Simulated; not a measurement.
A run for the program: R-CCSD(T)/cc-pVTZ on C3H5NO (SMILES N#CCCO).

Input for the program:
```yaml
crystal:
  periodic: [false, false, false]
  atoms:
    - {symbol: N, position_ang: [2.44777692, 0.19228414, -1.17987922]}
    - {symbol: C, position_ang: [1.55161827, -0.16454529, -0.55488251]}
    - {symbol: C, position_ang: [0.41068732, -0.62826659, 0.22569694]}
    - {symbol: C, position_ang: [-0.89884696, 0.08395173, -0.14315863]}
    - {symbol: O, position_ang: [-0.85041563, 1.47936348, 0.06618339]}
    - {symbol: H, position_ang: [0.29514389, -1.70447253, 0.06985426]}
    - {symbol: H, position_ang: [0.63110216, -0.48255899, 1.28712404]}
    - {symbol: H, position_ang: [-1.10554500, -0.05317256, -1.20401247]}
    - {symbol: H, position_ang: [-1.71197160, -0.38306938, 0.42402360]}
    - {symbol: H, position_ang: [-0.76954937, 1.66048599, 1.00905058]}
basis:
  gaussian:
    orbitals: cc-pVTZ
magnetization: {spin_polarized: false}
correlation: {method: ccsd_t, electrons: outside_noble_gas}
scf: {lower_state_search: off}
```

It printed:

```
WARN dft: RAYON_NUM_THREADS=1 ignored (pool sized by the plan → 1); use --threads N
Functional definition: HF
these checks for a lower state are left out or cut short: stability, starts, cluster_reference, orbital_swaps, neighbouring_geometries, increment
integrals: 1.08 GiB planned
1273 factors; integrals over basis functions are off by at most 1.0e-3 eV
mean field: 0.63 GiB planned
mean field evaluation 1: about -6686.8393 eV, gradient 4.2e1 eV
mean field evaluation 2: about -6687.1493 eV, gradient 4.2e1 eV
mean field evaluation 4: about -6691.2033 eV, gradient 5.7e0 eV
mean field evaluation 8: about -6691.3074 eV, gradient 5.0e-1 eV
mean field -6691.30830668 eV, -245.9010447389 hartree, gradient 1.1e-6 eV, S^2 0.000000; 0 other end points of the search recorded, 0 dependent functions left out
5 core orbitals not correlated
reference -6691.30830668 eV, -245.9010447389 hartree; 14, 14 occupied and 201, 201 virtual orbitals, 1273 factors
second order -25.04152416 eV of doubles, -0.00000000 eV of singles
coupled cluster: 1.62 GiB planned
cycle   1  -24.85070758 eV  change    1.9e-1 eV  update   1.1e-1
cycle   2  -25.50869551 eV  change   -6.6e-1 eV  update   3.3e-2
cycle   3  -25.64985499 eV  change   -1.4e-1 eV  update   1.5e-2
cycle   4  -25.64258530 eV  change    7.3e-3 eV  update   3.7e-3
cycle   5  -25.64528552 eV  change   -2.7e-3 eV  update   1.6e-3
cycle   6  -25.64638294 eV  change   -1.1e-3 eV  update   3.9e-4
cycle   7  -25.64633140 eV  change    5.2e-5 eV  update   1.4e-4
cycle   8  -25.64633770 eV  change   -6.3e-6 eV  update   3.9e-5
cycle   9  -25.64635352 eV  change   -1.6e-5 eV  update   1.3e-5
perturbative correction -1.12570093 eV, -0.0413687461 hartree
Total energy: -6718.08036113 eV, -246.8848995932 hartree
Checks for a lower state left out: stability, starts, cluster_reference, orbital_swaps, neighbouring_geometries, increment
```

The run converged.

Cost: about 7 core-minutes (a rough figure).
